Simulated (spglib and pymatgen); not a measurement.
Simulated powder pattern, Fe Kα, λ = 1.93735 Å (kinematic, ideal powder, no thermal factors, no anomalous dispersion; the 14 strongest lines at most, above 1 %, up to 2θ = 90°):

```
2θ (°)  I/Imax (%)
------  ----------
16.60          100
37.56           38
38.53          8.3
41.32           17
45.66          100
51.33          5.9
57.85           53
67.79           30
70.34           16
70.54          8.9
80.17          4.9
82.77          9.1
85.59           19
89.83          8.7
```

Task: To which candidate does the pattern belong?
A) TaSe2, P6₃/mmc (No. 194), a = b = 3.4741 Å, c = 13.4206 Å, α = β = 90.00°, γ = 120.00°
B) TaSe2, R-3m, hexagonal axes (No. 166), a = b = 3.5088 Å, c = 19.9370 Å, α = β = 90.00°, γ = 120.00°
C) TaSe2, R3m, hexagonal axes (No. 160), a = b = 3.4718 Å, c = 20.2178 Å, α = β = 90.00°, γ = 120.00°
D) TaSe2, P-3m1 (No. 164), a = b = 3.5098 Å, c = 6.5996 Å, α = β = 90.00°, γ = 120.00°

Result: A, TaSe2, P6₃/mmc (No. 194), a = b = 3.4741 Å, c = 13.4206 Å, α = β = 90.00°, γ = 120.00°

Other candidates: TaSe2, DFT-relaxed, Materials Project mp-11324; TaSe2, DFT-relaxed, Materials Project mp-567724; TaSe2, DFT-relaxed, Materials Project mp-7834.

Structure: Materials Project mp-1019276, relaxed with DFT. Worked out with spglib and pymatgen to 0.01 Å.
